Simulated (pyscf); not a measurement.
PySCF, gas phase, ωB97X-D3(BJ)/def2-SVP geometries.

SMILES: CCOC(C)=O
```xyz
14

C     -2.0533     0.1918     1.3455
C     -1.5054    -0.5415     0.1333
O     -0.2518     0.0094    -0.2939
C      0.8444    -0.3861     0.3784
C      2.0821     0.2848    -0.1626
O      0.8180    -1.1722     1.2913
H     -3.0515    -0.1969     1.6014
H     -1.3933     0.0456     2.2129
H     -2.1429     1.2698     1.1402
H     -1.3712    -1.6121     0.3502
H     -2.1704    -0.4316    -0.7354
H      2.1682     0.0952    -1.2425
H      1.9992     1.3733    -0.0245
H      2.9650    -0.0955     0.3647
```

### Question
How much does it cost (ΔH, 298 K, ωB97M-D3(BJ)/def2-TZVP) to split H₃C–CH₂–O–C(CH₃)=O (SMILES CCOC(C)=O) at its C–O bond into •H₂C–CH₃ + H₃C–C(O•)=O?

### Answer
C–O to •H₂C–CH₃ + H₃C–C(O•)=O: 371.3 kJ/mol. The 7 functionals that were run give +315.4 (r²SCAN) to +394.5 kJ/mol (M06-2X). The radicals are drawn with the spin at the cut bond; how far it spreads was not checked. H₃C–C(O•)=O lies 49.3 kJ/mol over its isomer •H₂C–C(=O)–OH, and others may lie lower still (electronic energy, ωB97M-D3(BJ)). Other isomers of •H₂C–CH₃ were not searched in full and may lie lower.
